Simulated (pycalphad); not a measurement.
## Effect of Cu content in Mg-Zn-Cu

Source of the numbers: pycalphad with the COST 507 light-alloy database (1999); pressure 1 atm. The data set is of 1999 and partly superseded. Phase fractions are per mole of atoms.

```
alloy                     liquidus (K)  first solid  solidus (K)                       phases at 470 K
------------------------  ------------  -----------  -----------  ------------------------------------
Mg-0.52Zn-1.73Cu (at.%)            904          hcp          713  hcp 0.95, CUMG2 0.04, LAVES_C15 0.01
Mg-0.52Zn-3.45Cu (at.%)            889          hcp          714  hcp 0.90, CUMG2 0.09, LAVES_C15 0.01
Mg-0.52Zn-6.9Cu (at.%)             858          hcp          714  hcp 0.79, CUMG2 0.20, LAVES_C15 0.01
Mg-0.52Zn-10.35Cu (at.%)           823          hcp          714  hcp 0.69, CUMG2 0.30, LAVES_C15 0.01
Mg-0.52Zn-27.6Cu (at.%)              ?            ?            ?                                     ?
```

**Question.** Some entries are withheld; supply them.

**Answer.** 
- Mg-0.52Zn-27.6Cu (at.%), liquidus (K): 829
- Mg-0.52Zn-27.6Cu (at.%), first solid: CUMG2
- Mg-0.52Zn-27.6Cu (at.%), solidus (K): 713
- Mg-0.52Zn-27.6Cu (at.%), phases at 470 K: CUMG2 0.81, hcp 0.17, LAVES_C15 0.01

Database names, with the compositions (at.%) that they take in these runs: CUMG2: Mg 67 Cu 33; LAVES_C15: Zn 32-36 Mg 33 Cu 30-34.
